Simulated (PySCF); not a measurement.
Gas-phase reaction: GaH₂Cl + 2 ClF = GaCl + 2 HCl + 2 F

Method: PySCF energies (xtb for GFN2) plus ideal-gas RRHO corrections (1 bar). † marks an energy on the PBE0/def2-TZVP geometry and frequencies; other levels use their own. CCSD(T) freezes the core. 6-31G* has spherical d functions here. Open shells (unrestricted): F (multiplicity 2, electronic degeneracy 6); the rest are closed-shell singlets. GFN2 has no spin-polarisation term. Spin-orbit splitting is ignored; it lowers the true energy and changes the entropy of F. B3LYP is the form with VWN-RPA correlation. Ga: all electrons, no relativistic terms. GaH₂Cl: computed as isolated molecules; such fragments, hydroxides, amides, oligomers or adducts are transient or little studied in the gas. CCSD(T) isn't extrapolated to the basis-set limit; its ΔH°(298 K) is 10.4 kJ in def2-SVP and 65.3 kJ in def2-TZVPP. The harmonic model lacks anharmonicity and excited electronic states, which grow with temperature; levels with a mode under 35 cm⁻¹ are left out.

ΔH° and ΔS° at 298 K: B3LYP/6-31G* 76 kJ, 234 J/K; B3LYP/def2-TZVP† 74 kJ, 235 J/K; CCSD(T)/def2-TZVPP† 65 kJ, 235 J/K; GFN2-xTB 186 kJ, 230 J/K.

Q: With the heat capacities included, give log10 K (1 bar) at 600, 800, 1200, 1400, 2000 K from B3LYP/6-31G*, B3LYP/def2-TZVP†, CCSD(T)/def2-TZVPP†, GFN2-xTB.

A: 
```tsv
T (K)	B3LYP/6-31G*	B3LYP/def2-TZVP†	CCSD(T)/def2-TZVPP†	GFN2-xTB
600	5.7	5.9	6.7	-4.1
800	7.5	7.6	8.2	-0.1
1200	9.1	9.3	9.7	4.0
1400	9.6	9.7	10.1	5.1
2000	10.4	10.6	10.8	7.2
```
